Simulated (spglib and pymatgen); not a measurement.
```cif
data_F36Fe6Li6Rb12
_chemical_formula_sum 'Rb12 Li6 Fe6 F36'
_space_group_name_H-M_alt 'R-3m :H'
_space_group_IT_number 166
_space_group_name_Hall '-R 3 2"'
_cell_length_a 5.99513
_cell_length_b 5.99513
_cell_length_c 29.27304
_cell_angle_alpha 90.000
_cell_angle_beta 90.000
_cell_angle_gamma 120.000
loop_
_atom_site_label
_atom_site_type_symbol
_atom_site_symmetry_multiplicity
_atom_site_Wyckoff_symbol
_atom_site_fract_x
_atom_site_fract_y
_atom_site_fract_z
_atom_site_occupancy
Rb1 Rb 6 c 0.00000 0.00000 0.12762 1
Rb2 Rb 6 c 0.00000 0.00000 0.28297 1
Li1 Li 6 c 0.00000 0.00000 0.40386 1
Fe1 Fe 3 a 0.00000 0.00000 0.00000 1
Fe2 Fe 3 b 0.00000 0.00000 0.50000 1
F1 F 18 h 0.15724 0.31447 0.03828 1
F2 F 18 h 0.03577 0.51788 0.12563 1
```

### Question
What layers does a cut along (001) meet, and what is the surface unit cell?

### Answer
Surface mesh 5.995 Å × 5.995 Å, angle 120.0°, area 31.13 Å². The stacking repeats (up to a lateral shift) every 9.758 Å. Layers (atoms within 0.1 Å grouped), per mesh:

| layer | height (Å) | atoms | formal charge | gap to next (Å) |
|---|---|---|---|---|
| 1 | 0.00 | Li | +1 | 0.59 |
| 2 | 0.59 | Rb | +1 | 0.35 |
| 3 | 0.94 | F3 | -3 | 1.12 |
| 4 | 2.06 | Fe | +3 | 1.12 |
| 5 | 3.19 | F3 | -3 | 0.35 |
| 6 | 3.54 | Rb | +1 | 0.59 |
| 7 | 4.13 | Li | +1 | 1.63 |
| 8 | 5.76 | F3 Rb | -2 | 1.19 |
| 9 | 6.94 | Fe | +3 | 1.19 |
| 10 | 8.13 | Rb F3 | -2 | 1.63 |

With formal charges Rb +1, Li +1, Fe +3, F -1: every repeat unit of whole layers carries a dipole, Tasker type III (polar); the ideal cut needs charge compensation.

Structure: Materials Project mp-22663, relaxed with DFT. Analysis: spglib and pymatgen, 0.01 Å.
